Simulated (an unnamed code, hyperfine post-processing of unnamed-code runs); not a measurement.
# LiFeP3O9: paramagnetic NMR shifts, part 2 of 2

Aim: the shifts that the unpaired electrons of Fe give to the NMR lines of 7Li, 31P and 17O in LiFeP3O9 at 320 K.

DFT, PBEsol+U, plane-wave PAW, default files, collinear spin, scalar-relativistic.

So far. Step 2 (Saturated spin state): Spin density in the bc plane at fractional x = 0.141, with atoms of Fe and P and O and Li within 0.2 Å of it.

## (3) Spin flips

Above the ordering point the moments are not free: their couplings set the Weiss constant, which scales every shift. Reversing one ion measures these couplings, and shows at once how much of each shift that ion sends.

Input file input.yaml:

```yaml
crystal:
  lattice:
    - [6.588949, 0.0, 0.0]
    - [0.250375, 6.821158, 0.0]
    - [0.442273, 1.221337, 7.274747]
  atoms:
    - { symbol: Fe, position: [0.1593163819, 0.0841303573, 0.1455036419], spin: -3.4 }
    - { symbol: Fe, position: [0.8406836181, 0.9158696427, 0.8544963581], spin: 3.4 }
    - { symbol: P, position: [0.3316414472, 0.8793821225, 0.7825353172] }
    - { symbol: P, position: [0.3516195799, 0.4348370534, 0.807130475] }
    - { symbol: P, position: [0.6483804201, 0.5651629466, 0.192869525] }
    - { symbol: P, position: [0.8586370675, 0.7848796787, 0.4405387253] }
    - { symbol: P, position: [0.6683585528, 0.1206178775, 0.2174646828] }
    - { symbol: P, position: [0.1413629325, 0.2151203213, 0.5594612747] }
    - { symbol: O, position: [0.122894959, 0.2723761102, 0.3548833096] }
    - { symbol: O, position: [0.1820016641, 0.374883369, 0.9516448437] }
    - { symbol: O, position: [0.3229101258, 0.6676515254, 0.7262393193] }
    - { symbol: O, position: [0.0477974826, 0.7976376638, 0.31467428] }
    - { symbol: O, position: [0.877105041, 0.7276238898, 0.6451166904] }
    - { symbol: O, position: [0.7002856102, 0.638227142, 0.3821753135] }
    - { symbol: O, position: [0.8179983359, 0.625116631, 0.0483551563] }
    - { symbol: O, position: [0.2997143898, 0.361772858, 0.6178246865] }
    - { symbol: O, position: [0.4608006657, 0.0642126274, 0.1816816309] }
    - { symbol: O, position: [0.6770898742, 0.3323484746, 0.2737606807] }
    - { symbol: O, position: [0.9522025174, 0.2023623362, 0.68532572] }
    - { symbol: O, position: [0.16001122, 0.9015898976, 0.9266002488] }
    - { symbol: O, position: [0.5662301944, 0.3848080921, 0.846643227] }
    - { symbol: O, position: [0.83998878, 0.0984101024, 0.0733997512] }
    - { symbol: O, position: [0.7351548065, -0.0053427963, 0.4102527759] }
    - { symbol: O, position: [0.5391993343, 0.9357873726, 0.8183183691] }
    - { symbol: O, position: [0.2648451935, 1.0053427963, 0.5897472241] }
    - { symbol: O, position: [0.4337698056, 0.6151919079, 0.153356773] }
    - { symbol: Li, position: [0.8488650117, 0.4361686963, 0.8241114869] }
    - { symbol: Li, position: [0.1511349883, 0.5638313037, 0.1758885131] }
magnetization:
  spin_polarized: true
kpoints:
  mp_grid: { grid: [3, 3, 3] }
scf:
  lower_state_search: "off"
  occupations: { method: fermi_dirac, width: 0.02 }
hamiltonian:
  xc: pbesol
  hubbard: [{ species: Fe, l: d, u_eff: 4 }]
output:
  efg:
    contact_densities: true
    quadrupole_moments_barn: { O: -0.02558, Li: -0.0401 }
  forces: false
```

Started as:

```bash
$ dft run input.yaml --threads 4 --pin off --max-ram 16384MiB --backend cpu --events-out ev --progress --plain --runs-dir out
```

Log:

```text
[a pick of lines, long numbers rounded; other set-up, energy and force rows are left out]
[...]
atom   1  Fe V_zz =   +18.326684   η = 0.1610   by run symmetry: allowed
[...]
atom   2  Fe V_zz =   +18.326679   η = 0.1610   by run symmetry: allowed
[...]
atom   3  P  V_zz =    -5.766657   η = 0.3047   by run symmetry: allowed
[...]
atom   4  P  V_zz =    -7.919441   η = 0.3775   by run symmetry: allowed
[...]
atom   5  P  V_zz =    -7.919439   η = 0.3775   by run symmetry: allowed
[...]
atom   6  P  V_zz =    -6.669732   η = 0.7030   by run symmetry: allowed
[...]
atom   7  P  V_zz =    -5.766663   η = 0.3047   by run symmetry: allowed
[...]
atom   8  P  V_zz =    -6.669728   η = 0.7030   by run symmetry: allowed
[...]
atom   9  O  V_zz =    +9.036311   η = 0.4689   by run symmetry: allowed   C_q = -5.5892 MHz
[...]
atom  12  O  V_zz =    +8.388948   η = 0.4864   by run symmetry: allowed   C_q = -5.1887 MHz
[...]
atom  13  O  V_zz =    +9.036325   η = 0.4689   by run symmetry: allowed   C_q = -5.5892 MHz
[...]
atom  14  O  V_zz =   +13.600491   η = 0.3007   by run symmetry: allowed   C_q = -8.4122 MHz
[...]
atom  15  O  V_zz =    +8.563096   η = 0.3052   by run symmetry: allowed   C_q = -5.2965 MHz
[...]
atom  16  O  V_zz =   +13.600493   η = 0.3007   by run symmetry: allowed   C_q = -8.4122 MHz
[...]
atom  23  O  V_zz =   +12.864601   η = 0.5146   by run symmetry: allowed   C_q = -7.9570 MHz
[...]
atom  24  O  V_zz =   +10.103697   η = 0.1284   by run symmetry: allowed   C_q = -6.2494 MHz
[...]
atom  25  O  V_zz =   +12.864590   η = 0.5146   by run symmetry: allowed   C_q = -7.9570 MHz
[...]
atom  26  O  V_zz =    +8.272484   η = 0.0540   by run symmetry: allowed   C_q = -5.1167 MHz
[...]
atom  27  Li V_zz =    +0.125739   η = 0.3085   by run symmetry: allowed   C_q = -0.1219 MHz
[...]
atom  28  Li V_zz =    +0.125738   η = 0.3085   by run symmetry: allowed   C_q = -0.1219 MHz
[...]
Occupation matrices written to <dir>
```

Run time: 2.4 min. Hardware: 4 threads of Arm Neoverse V1, shared host; peak memory 1.7 GiB; 9.2 min of CPU time.

The parallel state has -23849.3556 eV at zero smearing. Each flip reverses one ion with all its periodic images. It gives an energy and, by half the change of the contact field, the share of that set of ions in each shift at 320 K (ppm; atoms of one site can get unlike shares):

```
atom reversed  energy (eV)  change (meV)         Li         P(1)       P(2)         P(3)         O(1)        O(2)        O(3)
          Fe1  -23849.3580          -2.4  -14 / 9.2  2000 / 9840  34 / 1560  1270 / 2060  267 / 12800  58 / 11300  316 / 1210
```

In mean-field theory Θ = ΔE (S + 1) / (6 S k_B): Θ = -7 K. Couplings between an ion and its own images are missing, but in this cell they lie beyond the nearest magnetic neighbours. Θ = 0 is used for the shifts.

## (4) Other levels of theory

Spin transfer to the ligands hangs on how far the functional delocalises the open shell, so other levels show how much the fields depend on it.

Contact fields (T) with all moments parallel; times on 4 threads of Arm Neoverse V1, shared host. Each level takes the cutoff that its files ask for.

| level | moment (μB) | time | Li | P(1) | P(2) | P(3) | O(1) | O(2) |
| --- | --- | --- | --- | --- | --- | --- | --- | --- |
| PBEsol +U Fe 4 eV | 8.00 | 1.7 min | -0.00117 | 2.82 | 0.380 | 0.792 | 3.10 | 2.70 |
| r2SCAN +U Fe 1 eV | 8.00 | 2.9 min | -0.00518 | 3.14 | 0.387 | 0.806 | 3.78 | 3.27 |
| PBEsol +U Fe 5.3 eV | 8.00 | 78 s | -9.2e-4 | 2.62 | 0.355 | 0.746 | 2.85 | 2.48 |

## (5) Shifts at temperature

The shift is δ = B · g μB (S + 1) / (3 k_B (T − Θ)) with g = 2; at 320 K and Θ = 0 K one tesla gives 4198 ppm. The anisotropy is a sum over point dipoles on the Fe ions, scaled alike; on atoms bound to Fe, spin in their own p shell adds an anisotropy that this leaves out.

| site | nucleus | δ_iso (ppm) | reduced anisotropy (ppm) | asymmetry |
| --- | --- | --- | --- | --- |
| Li | 7Li | -4.9 | 1460 | 0.27 |
| P(1) | 31P | 11800 | 1170 | 0.89 |
| P(2) | 31P | 1600 | 639 | 0.58 |
| P(3) | 31P | 3330 | 1060 | 0.58 |
| O(1) | 17O | 13000 | 2990 | 0.16 |
| O(2) | 17O | 11300 | 2820 | 0.05 |
| O(3) | 17O | 1520 | 318 | 0.70 |
| O(4) | 17O | 11100 | 2460 | 0.28 |
| O(5) | 17O | 1430 | 303 | 0.69 |
| O(6) | 17O | 17200 | 4110 | 0.16 |
| O(7) | 17O | 22400 | -2950 | 0.65 |
| O(8) | 17O | 130 | -703 | 0.62 |
| O(9) | 17O | 693 | -1110 | 0.82 |

The reduced anisotropy is δ_zz − δ_iso, with zz the principal value farthest from δ_iso. The Weiss constant adds its own doubt: exchange couplings from semilocal functionals with a U can miss even their sign, and a Θ lower by 100 K would lower every shift by 24 %.

7Li MAS at 9.4 T (155.6 MHz), 40 kHz, 320 K; contact and dipolar shift alone, no orbital or quadrupolar part; lines under 1.5 % of the strongest are left out. Lines of the NMR spectrum (strongest = 100):

```csv
position (ppm),label,intensity
-1290.6,Li -5,2.6
-1033.5,Li -4,11
-776.3,Li -3,42
-519.2,Li -2,100
-262.1,Li -1,73
-4.9,Li centre,49
252.2,Li +1,20
509.4,Li +2,41
766.5,Li +3,36
1023.7,Li +4,31
1280.8,Li +5,15
1538.0,Li +6,5.8
1795.1,Li +7,1.7
```

31P MAS at 9.4 T (162.2 MHz), 40 kHz, 320 K; contact and dipolar shift alone, no orbital or quadrupolar part; lines under 1.5 % of the strongest are left out. Lines of the NMR spectrum (strongest = 100):

```csv
position (ppm),label,intensity
855.7,P(2) -3,3.6
1102.4,P(2) -2,17
1349.0,P(2) -1,84
1595.7,P(2) centre,100
1842.4,P(2) +1,51
2089.0,P(2) +2,27
2335.7,P(2) +3,6.3
2339.6,P(3) -4,4.8
2586.2,P(3) -3,17
2832.9,P(3) -2,46
3079.5,P(3) -1,72
3326.2,P(3) centre,44
3572.9,P(3) +1,30
3819.5,P(3) +2,37
4066.2,P(3) +3,25
4312.9,P(3) +4,10
4559.5,P(3) +5,3.1
10602.8,P(1) -5,4.0
10849.4,P(1) -4,13
11096.1,P(1) -3,28
11342.8,P(1) -2,36
11589.4,P(1) -1,44
11836.1,P(1) centre,46
12082.7,P(1) +1,36
12329.4,P(1) +2,30
12576.1,P(1) +3,30
12822.7,P(1) +4,14
13069.4,P(1) +5,5.2
```

## (6) Outcome

* spin of Fe: 2.00
* Weiss constant, mean field (rough, not used): -7 K
* 7Li contact shift at 320 K, Θ = 0 K: -4.9 ppm
* 31P contact shift at 320 K, Θ = 0 K: 11800, 1600, 3330 ppm

At 320 K the Fe moments shift 7Li on Li by -4.9 ppm, 31P on P(1) by 11800 ppm, 31P on P(2) by 1600 ppm, 31P on P(3) by 3330 ppm, 17O on O(1) by 13000 ppm and 17O on O(2) by 11300 ppm, scaled with a pure Curie law. No measured Weiss constant is at hand, and the one from single flips is too rough to scale with, so the shifts are given for a pure Curie law; each 30 K of Θ would move them by about 9 %. Over the levels shown that keep the moment, the field at Li runs from -0.00518 T (r2SCAN +U Fe 1 eV) to -9.2e-4 T (PBEsol +U Fe 5.3 eV). 1 further run of this session (trial settings, or flips that did not finish) is not shown. All this holds only well above the ordering temperature and the strongest exchange, neither of which is computed. The orbital (chemical) shift and the pseudocontact shift from g anisotropy are not included. The moment is taken as spin only; Fe in this state can carry an orbital part, which raises the real effective moment. For anions bound to the magnetic ion the point-dipole anisotropy lacks the spin in their own p orbitals, and their lines are broad and relax fast. On O(8) total and valence fields differ by over a quarter of the total (by up to 0.31 times the total); that core part hangs on the functional and on the program's treatment of the cores, and where it exceeds the total neither size nor sign of the shift is settled. The dipole sum is for a spherical crystallite; bulk susceptibility, which broadens real lines, and quadrupolar couplings are left out.

[Logs are printed without paths, hosts, clocks, repeated set-up lines and the standing remarks that a program may print on its own settings, such as how far it seeks lower states.]

[Hosts, paths, dates, database ids (printed as entryN), source tags and the programs' standing remarks are cut or masked in the printed files.]
